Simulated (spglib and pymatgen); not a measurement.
Space group Pnma (No. 62); a = 7.837 Å, b = 5.998 Å, c = 12.606 Å, α = β = γ = 90.00°

```tsv
atom	site	symmetry	x	y	z
Cs	4c	.m.	0.0109	0.2500	0.7751
Cs	4c	.m.	0.3490	0.2500	0.0845
Fe	4c	.m.	0.3452	0.2500	0.4377
F	4c	.m.	0.2243	0.2500	0.5711
F	8d	1	0.2033	0.0203	0.3829
F	4a	-1	0.0000	0.0000	0.0000
F	4c	.m.	0.4911	0.2500	0.3178
```

Primitive lattice vectors (Å):
```
 7.8368   0.0000   0.0000
 0.0000   5.9980   0.0000
 0.0000   0.0000  12.6060
```

Q: Give the reciprocal lattice vectors (with 2π) and the volume of the Brillouin zone.

A: rows in 1/Å:
```
0.8018  0.0000  0.0000
0.0000  1.0475  0.0000
0.0000  0.0000  0.4984
```

Zone volume 0.4186 Å⁻³.

Q: Reduce the Γ-centred 6×6×4 Monkhorst–Pack mesh by symmetry and time reversal: how many points are left?

A: 48 of 144.

Structure: Materials Project mp-1213714, relaxed with DFT. By spglib and pymatgen, symprec 0.01 Å.
